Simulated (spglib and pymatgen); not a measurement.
Consider the following.

```
CELL_PARAMETERS angstrom
      4.70133    -3.95946     0.00000
      4.70133     3.95946     0.00000
      0.00000     0.00000     6.33877
ATOMIC_POSITIONS crystal
  Na 0.49343 0.13907 0.25000
  Na 0.50657 0.86093 0.75000
  Na 0.13907 0.49343 0.75000
  Na 0.86093 0.50657 0.25000
  Tl 0.00000 0.00000 0.50000
  Tl 0.00000 0.00000 0.00000
  Tl 0.34401 0.65599 0.25000
  Tl 0.65599 0.34401 0.75000
```

Question: What is the symmetry of this crystal? Give space group, standard cell and sites.

Answer: Orthorhombic, point group mmm, Pearson symbol oS16; the primitive cell holds 8 atoms. Sites, in one of the equivalent choices of origin:

Space group Cmcm (No. 63); a = 9.403 Å, b = 7.919 Å, c = 6.339 Å, α = 90.00°, β = 90.00°, γ = 90.00°

```csv
atom,site,symmetry,x,y,z
Na,8g,..m,0.1837,0.3228,0.2500
Tl,4a,2/m..,0.0000,0.0000,0.0000
Tl,4c,m2m,0.0000,0.6560,0.2500
```

Coordinates from mp-1078955 of the Materials Project (computed, not measured). Worked out with spglib and pymatgen to 0.01 Å.
